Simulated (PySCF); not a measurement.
Calculation: PBE-D3(BJ)/def2-TZVP // B3LYP-D3(BJ)/def2-TZVP (PySCF). All species are isolated molecules in the gas phase. One relaxed conformer stands for a flexible species; it need not be the lowest. 

Reference species (SMILES): `BC=[SiH2]` (neutral, multiplicity 1).

```json
{
  "HOMO": "-6.53 eV",
  "LUMO": "-3.21 eV"
}
```

Changed species: `B[SiH]=C`.

Question: What does the change do to the HOMO and LUMO?

Answer: the HOMO increases by 0.48 eV, to -6.05 eV; the LUMO drops by 0.62 eV, to -3.83 eV.
